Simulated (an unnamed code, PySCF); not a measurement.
Some isomers of C5H13O, charge +1, singlet:

A. CCC[C@H](C)[OH2+]
B. CCCCC[OH2+]
C. CC(C)CC[OH2+]
D. C[OH+]C(C)(C)C

Quantity: relative energy (0 K, with B3LYP-D3(BJ) harmonic zero-point energies from PySCF), kcal/mol. Each molecule is optimised on its own at B3LYP-D3(BJ)/def2-TZVP (unnamed code), one conformer each, not searched for the lowest. Valence correlation only, unless marked. Spin-orbit coupling is left out. No relativistic terms. CBS marks a two-point X^-3 extrapolation of the correlation energy; Hartree-Fock from the larger set. [CCSD(T)-MP2]/basis is that difference in the basis named. Values are relative to the lowest entry of each level; other isomers of the formula, not listed, may lie lower.

**Question.** Rank them by relative energy at RI-MP2/CBS(cc-pVTZ,cc-pVQZ)+[CCSD(T)-MP2]/cc-pVTZ (unnamed code), lowest first.

**Answer.** D (0.0 kcal/mol), A (1.8 kcal/mol), C (7.9 kcal/mol), B (9.2 kcal/mol)
